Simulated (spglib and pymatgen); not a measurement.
# HPb2IO2: one structure

Space group C2/m (No. 12); a = 15.7354 Å, b = 4.2824 Å, c = 9.9704 Å, α = γ = 90.00°, β = 109.03°

```
atom  site  symmetry       x       y       z
----  ----  --------  ------  ------  ------
H       4i         m  0.3076  0.0000  0.1402
Pb      4i         m  0.3337  0.0000  0.4503
Pb      4i         m  0.1751  0.5000  0.1531
I       4i         m  0.4887  0.0000  0.2293
O       4i         m  0.2494  0.0000  0.6079
O       4i         m  0.2524  0.0000  0.1658
```

**Question.** List the strongest reflections for neutron radiation (λ = 1.5401 Å).

**Answer.** Simulated powder pattern, neutron, λ = 1.5401 Å (kinematic, ideal powder, no thermal factors, coherent scattering alone; the 30 strongest lines at most, above 1 %, up to 2θ = 90°):

```tsv
2θ (°)	d (Å)	I/Imax (%)	hkl
9.37	9.426	40	(001)
11.89	7.438	100	(200)
12.51	7.066	48	(-2 0 1)
21.57	4.115	55	(110)
25.18	3.533	83	(-4 0 2)
25.43	3.499	47	(202)
28.37	3.142	27	(003)
36.57	2.454	81	(-5 1 2)
36.81	2.439	35	(312)
42.16	2.141	47	(020)
45.57	1.988	26	(-2 0 5)
45.85	1.977	52	(-7 1 2)
46.15	1.965	32	(512)
46.30	1.959	36	(-4 0 5)
49.74	1.831	48	(-4 2 2)
49.88	1.826	28	(222)
52.74	1.734	33	(-5 1 5)
53.24	1.719	24	(513)
55.34	1.658	24	(115)
56.83	1.618	46	(-9 1 2)
57.17	1.609	43	(712)
57.86	1.592	31	(-7 1 5)
63.81	1.457	30	(-2 2 5)
64.40	1.445	43	(-4 2 5)
73.40	1.289	26	(-5 3 2)
78.78	1.213	24	(-9 1 7)
79.68	1.202	23	(-7 3 2)
81.61	1.178	27	(715)
88.30	1.106	26	(-9 3 2)
88.58	1.103	25	(732)
```

Coordinates from mp-1102812 of the Materials Project (computed, not measured). (spglib and pymatgen; tolerance 0.01 Å.)
